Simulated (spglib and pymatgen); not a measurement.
An unreduced description of a crystal follows.

```cif
data_Pd4Sn4
_chemical_formula_sum 'Pd4 Sn4'
_space_group_name_H-M_alt 'P 1'
_space_group_IT_number 1
_cell_length_a 8.85037
_cell_length_b 7.21837
_cell_length_c 4.00620
_cell_angle_alpha 123.711
_cell_angle_beta 90.000
_cell_angle_gamma 124.359
loop_
_space_group_symop_operation_xyz
  'x, y, z'
loop_
_atom_site_label
_atom_site_type_symbol
_atom_site_fract_x
_atom_site_fract_y
_atom_site_fract_z
_atom_site_occupancy
Pd1 Pd 0.87516 0.60598 0.48478 1
Pd2 Pd 0.98752 0.21834 0.09714 1
Pd3 Pd 0.48752 0.23590 0.61470 1
Pd4 Pd 0.37516 0.62354 0.00234 1
Sn1 Sn 0.08803 0.02041 0.39921 1
Sn2 Sn 0.58803 0.63485 0.51365 1
Sn3 Sn 0.77465 0.20703 0.58583 1
Sn4 Sn 0.27465 0.82147 0.70027 1
```

**Question.** Reduce this cell to its standard setting and name the space group.

**Answer.** Orthorhombic, point group mmm, Pearson symbol oP8; the primitive cell holds 8 atoms. Sites, in one of the equivalent choices of origin:

Space group Pnma (No. 62); a = 6.0046 Å, b = 4.0062 Å, c = 6.5018 Å, α = β = γ = 90.00°

| atom | site | symmetry | x | y | z |
|---|---|---|---|---|---|
| Sn | 4c | .m. | 0.1928 | 0.2500 | 0.4067 |
| Pd | 4c | .m. | 0.0088 | 0.2500 | 0.8062 |

The structure is the DFT-relaxed one (GGA, GGA+U or r2SCAN) of Materials Project entry mp-2369. (spglib and pymatgen; tolerance 0.01 Å.)
